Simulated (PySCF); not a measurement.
PySCF input:

```python
from pyscf import gto, scf, dft

mol = gto.M(
    atom='''
    C    -0.05708268    0.68111104    0.00948209
    C    -0.04523983   -0.83840280   -0.01842445
    O     0.96314195    1.39992048    0.08265507
    H    -1.01167625    1.20910978   -0.03638771
    O    -1.10523306   -1.38123355   -0.09061027
    H     0.93367193   -1.34600616    0.02925089
    H     1.82866830    0.93115153    0.12443260
    ''',
    basis='def2-tzvpd',
    charge=1,
    spin=0,
    verbose=4,
)

mf = dft.RKS(mol, xc='tpssh').density_fit(auxbasis='def2-universal-jkfit')
mf.grids.level = 3
mf.conv_tol = 1e-9
mf.max_cycle = 100
mf.max_memory = 1500
mf.kernel()
if not mf.converged:
    mf = mf.newton()
    mf.kernel(mf.make_rdm1())
mf.analyze()
```

Q: Which total energy does the run end on?

A: -228.19369 Eh (TPSSh/def2-TZVPD).

It need not be the lowest isomer of its formula.
